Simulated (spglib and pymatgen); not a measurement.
Zr5Al3: one structure

```
CELL_PARAMETERS angstrom
      8.34531     0.00000     0.00000
     -4.17265     7.22725     0.00000
      0.00000     0.00000     5.54184
ATOMIC_POSITIONS crystal
  Zr 0.66667 0.33333 0.50000
  Zr 0.33333 0.66667 0.50000
  Zr 0.33333 0.66667 0.00000
  Zr 0.66667 0.33333 0.00000
  Zr 0.00000 0.76114 0.75000
  Zr 0.00000 0.23886 0.25000
  Zr 0.23886 0.00000 0.25000
  Zr 0.76114 0.00000 0.75000
  Zr 0.23886 0.23886 0.75000
  Zr 0.76114 0.76114 0.25000
  Al 0.00000 0.39305 0.75000
  Al 0.00000 0.60695 0.25000
  Al 0.60695 0.00000 0.25000
  Al 0.39305 0.00000 0.75000
  Al 0.60695 0.60695 0.75000
  Al 0.39305 0.39305 0.25000
```

Task: Give the reciprocal lattice vectors (with 2π) and the volume of the Brillouin zone.

Result: rows in 1/Å:
```
0.7529  0.4347  0.0000
0.0000  0.8694  0.0000
0.0000  0.0000  1.1338
```

Zone volume 0.7421 Å⁻³.

Task: Reduce the Γ-centred 6×6×8 Monkhorst–Pack mesh by symmetry and time reversal: how many points are left?

Result: 35 of 288.

Coordinates from mp-2044 of the Materials Project (computed, not measured). (spglib and pymatgen; tolerance 0.01 Å.)
